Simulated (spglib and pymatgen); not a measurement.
```
CELL_PARAMETERS angstrom
      6.37718     0.00000     0.00000
      0.00000     6.37718     0.00000
      0.00000     0.00000     6.37718
ATOMIC_POSITIONS crystal
  Dy 0.50000 0.50000 0.00000
  Dy 0.00000 0.50000 0.50000
  Dy 0.50000 0.00000 0.50000
  Ga 0.50000 0.50000 0.50000
  Ga 0.20915 0.20915 0.79085
  Ga 0.79085 0.79085 0.20915
  Ga 0.79085 0.20915 0.79085
  Ga 0.20915 0.79085 0.20915
  Ga 0.79085 0.79085 0.79085
  Ga 0.20915 0.20915 0.20915
  Ga 0.20915 0.79085 0.79085
  Ga 0.79085 0.20915 0.20915
  Ru 0.00000 0.00000 0.50000
  Ru 0.50000 0.00000 0.00000
  Ru 0.00000 0.50000 0.00000
```

Q: Give the reciprocal lattice vectors (with 2π) and the volume of the Brillouin zone.

A: rows in 1/Å:
```
0.9853  0.0000  0.0000
0.0000  0.9853  0.0000
0.0000  0.0000  0.9853
```

Zone volume 0.9564 Å⁻³.

Q: Reduce the Γ-centred 6×6×6 Monkhorst–Pack mesh by symmetry and time reversal: how many points are left?

A: 20 of 216.

Coordinates from mp-1105019 of the Materials Project (computed, not measured). Analysis: spglib and pymatgen, 0.01 Å.
